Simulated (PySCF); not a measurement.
Gas-phase reaction: 3 In(CH3)3 → 3 InCH3 + 2 C2H5 + 2 CH4

Method: PySCF energies plus ideal-gas RRHO corrections (1 bar). † marks an energy on the PBE0/def2-TZVP geometry and frequencies; other levels use their own. MP2 and CCSD(T) freeze the core. Open shells (unrestricted): C2H5 (multiplicity 2); the rest are closed-shell singlets. In: scalar-relativistic def2 core potential, no spin-orbit coupling. InCH3: computed as isolated molecules; such fragments, hydroxides, amides, oligomers or adducts are transient or little studied in the gas. MP2 isn't extrapolated to the basis-set limit. CCSD(T) isn't extrapolated to the basis-set limit.

```
level              ΔH°(298 K), kJ
-----------------  --------------
CCSD(T)/def2-SVP†               …
HF/def2-TZVP†                 103
MP2/def2-TZVPP†                 …
PBE/def2-SVP                  266
PBE0/def2-SVP†                279
r2SCAN/def2-TZVP†               …
```

Problem. Fill in the missing entries.

Solution. 
- CCSD(T)/def2-SVP†, ΔH°(298 K), kJ: 268
- MP2/def2-TZVPP†, ΔH°(298 K), kJ: 393
- r2SCAN/def2-TZVP†, ΔH°(298 K), kJ: 307
